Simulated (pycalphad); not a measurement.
Computed with pycalphad from the COST 507 light-alloy database (1999), at 1 atm. The data set is of 1999 and partly superseded. Diffusion is slow at the low end, where real alloys seldom reach equilibrium.

How does the equilibrium phase assembly of Cu-0.34Cr (at.%) change on cooling from 2250 K to 500 K?


```
T (K)   phases above  phases below
------  ------------  ------------
1355.9        liquid  fcc + liquid
1354.0  fcc + liquid           fcc
1226.8           fcc     bcc + fcc
```
Changes were sought between steps of 50 K, so a narrower field can be missed.
